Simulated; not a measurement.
Gas-phase reaction in SMILES: CCCCCO → CCC[C@H](C)O
Structures are relaxed separately at B3LYP-D3(BJ)/def2-TZVP, one conformer each, not searched for the lowest. Frequencies are from the program.

Property: isomerisation energy (enthalpy at 298 K, with B3LYP-D3(BJ) rigid-rotor harmonic-oscillator terms), in kcal/mol. Correlated levels leave the core frozen unless marked. Spin-orbit coupling is left out. Non-relativistic unless marked X2C. Basis-set limits of correlation are two-point, X^-3; Hartree-Fock from the larger set.

```
level                                program  isomerisation energy (kcal/mol)
----------------------------  --------------  -------------------------------
revPBE-D3(BJ)/def2-TZVPD     unnamed + dftd3                              [?]
r2SCAN/def2-TZVPD                    unnamed                             -4.4
PBE0-D4/def2-TZVPD           unnamed + dftd4                             -4.0
HSE06/def2-TZVPD                     unnamed                              [?]
B2GP-PLYP-D3(BJ)/def2-TZVPD  unnamed + dftd3                             -4.3
B2GP-PLYP/def2-TZVPD                 unnamed                             -4.1
B2PLYP/def2-TZVPD                    unnamed                             -4.0
SCS-MP2/STO-3G                       unnamed                             -2.0
SCS-MP2/6-31G*                       unnamed                             -4.8
SCS-MP2/cc-pVTZ                      unnamed                             -4.3
SCS-MP2/cc-pwCVTZ                    unnamed                             -4.3
CCSD/STO-3G                          unnamed                             -1.8
CCSD/6-31G                           unnamed                              [?]
X2C-CCSD(T)/cc-pVTZ-DK               unnamed                             -4.4
CCSD(T)/CBS(cc-pVTZ,cc-pVQZ)         unnamed                             -4.4
```

What belongs in the gaps?


- revPBE-D3(BJ)/def2-TZVPD, isomerisation energy (kcal/mol): -3.5
- HSE06/def2-TZVPD, isomerisation energy (kcal/mol): -3.6
- CCSD/6-31G, isomerisation energy (kcal/mol): -5.1
